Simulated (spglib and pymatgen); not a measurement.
```cif
data_N3Na3O9
_chemical_formula_sum 'Na3 N3 O9'
_space_group_name_H-M_alt 'R32 :H'
_space_group_IT_number 155
_space_group_name_Hall 'R 3 2"'
_cell_length_a 5.00693
_cell_length_b 5.00693
_cell_length_c 8.58133
_cell_angle_alpha 90.000
_cell_angle_beta 90.000
_cell_angle_gamma 120.000
loop_
_atom_site_label
_atom_site_type_symbol
_atom_site_symmetry_multiplicity
_atom_site_Wyckoff_symbol
_atom_site_fract_x
_atom_site_fract_y
_atom_site_fract_z
_atom_site_occupancy
Na1 Na 3 a 0.00000 0.00000 0.00000 1
N1 N 3 b 0.00000 0.00000 0.50000 1
O1 O 9 e 0.74857 0.74857 0.50000 1
```

Question: Which lines does a powder of this crystal give with Mo Kα radiation (λ = 0.71073 Å)?

Answer: Simulated powder pattern, Mo Kα, λ = 0.71073 Å (kinematic, ideal powder, no thermal factors, no anomalous dispersion; the 30 strongest lines at most, above 1 %, up to 2θ = 45°):

```
2θ (°)  d (Å)  I/Imax (%)                    hkl
------  -----  ----------  ---------------------
10.54   3.870         3.9             (1 0 -1 1)
13.38   3.050         100             (0 1 -1 2)
14.27   2.860          15                 (0003)
16.32   2.503          30             (1 1 -2 0)
19.47   2.102         8.9             (0 2 -2 1)
21.16   1.935         4.1             (2 0 -2 2)
21.30   1.923          24             (1 0 -1 4)
21.75   1.884          29             (1 1 -2 3)
25.51   1.610          15             (2 1 -3 1)
26.84   1.531          10             (1 2 -3 2)
26.95   1.525         1.9             (0 2 -2 4)
28.47   1.445         8.4             (3 0 -3 0)
28.77   1.430         6.4                 (0006)
30.62   1.346         1.9             (2 0 -2 5)
31.67   1.302         5.4             (2 1 -3 4)
33.26   1.242         4.4             (1 1 -2 6)
34.89   1.185         4.3             (1 2 -3 5)
35.74   1.158         6.5             (3 1 -4 2)
36.11   1.147         1.9             (2 2 -4 3)
39.52   1.051         5.0             (0 4 -4 2)
39.60   1.049         4.2             (1 3 -4 4)
39.91   1.041         2.0             (0 1 -1 8)
40.92   1.017         3.7  (3 0 -3 6)+(0 3 -3 6)
42.15   0.988         1.9             (3 2 -5 1)
42.45   0.982         1.8             (2 1 -3 7)
43.03   0.969         1.5             (2 3 -5 2)
43.10   0.968         3.4             (4 0 -4 4)
44.12   0.946         2.5             (4 1 -5 0)
```

Structure: Materials Project mp-1220986, relaxed with DFT. By spglib and pymatgen, symprec 0.01 Å.
